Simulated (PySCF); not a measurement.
Gas-phase reaction: NH₂OH + 2 NH₃ + 2 B₂O ⇌ borazine + B(OH)₃

Energies from PySCF, thermal terms from the rigid-rotor harmonic-oscillator model, ideal gas at 1 bar. S°(298 K) at PBE0/def2-TZVP differs from the NASA 1993 table for B₂O (+19 J/mol/K); whether the harmonic model or the table's entry is off was not settled. † marks an energy on the PBE0/def2-TZVP geometry and frequencies. CCSD(T) freezes the core. All species are closed-shell singlets. B3LYP is the form with VWN-RPA correlation. CCSD(T) isn't extrapolated to the basis-set limit. The harmonic model lacks anharmonicity and excited electronic states, which grow with temperature; levels with a mode under 35 cm⁻¹ are left out. Strong static correlation: B₂O. Internal rotation in NH₂OH, B(OH)₃ is treated as a harmonic vibration of one conformer, which makes the entropy rough. Soft modes under 120 cm⁻¹ make the harmonic entropy rough for B₂O.

ΔH° and ΔS° at 298 K: B3LYP/def2-TZVP† -1723 kJ, -555 J/K; CCSD(T)/def2-SVP† -1751 kJ, -555 J/K; HF/def2-TZVP† -1627 kJ, -555 J/K; M06-2X/def2-TZVP† -1776 kJ, -555 J/K.

Q: With the heat capacities included, give log10 K (1 bar) at 1400, 1600, 1800, 2000, 2500 K from B3LYP/def2-TZVP†, CCSD(T)/def2-SVP†, HF/def2-TZVP†, M06-2X/def2-TZVP†.

A: 
| T (K) | B3LYP/def2-TZVP† | CCSD(T)/def2-SVP† | HF/def2-TZVP† | M06-2X/def2-TZVP† |
|---|---|---|---|---|
| 1400 | 35.4 | 36.5 | 31.9 | 37.4 |
| 1600 | 27.5 | 28.5 | 24.4 | 29.3 |
| 1800 | 21.4 | 22.3 | 18.7 | 23.0 |
| 2000 | 16.6 | 17.3 | 14.1 | 18.0 |
| 2500 | 7.9 | 8.5 | 5.9 | 9.0 |
